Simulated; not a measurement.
Input:
A basis named .json is the Basis Set Exchange file of that set.

Input for the program:
```yaml
crystal:
  periodic: [false, false, false]
  atoms:
    - {symbol: Pb, position_ang: [0.00598624, -0.00793743, 0.79534056]}
    - {symbol: Br, position_ang: [1.21098420, -1.82920560, -0.95920018]}
    - {symbol: Br, position_ang: [-1.22500910, 1.84780187, -0.90416912]}
basis:
  gaussian:
    orbitals: def2-TZVPP
    fitting: {mean_field: def2-universal-jkfit, correlation: def2-TZVPP-RIFIT.json}
total_charge: -1
magnetization: {spin_polarized: true, initial_magnetization: 1}
correlation: {method: mp2, electrons: outside_noble_gas}
```

Task: Predict the final energy.

Result: -5337.24509 Eh (RI-MP2/def2-TZVPP). The basis has 146 functions.
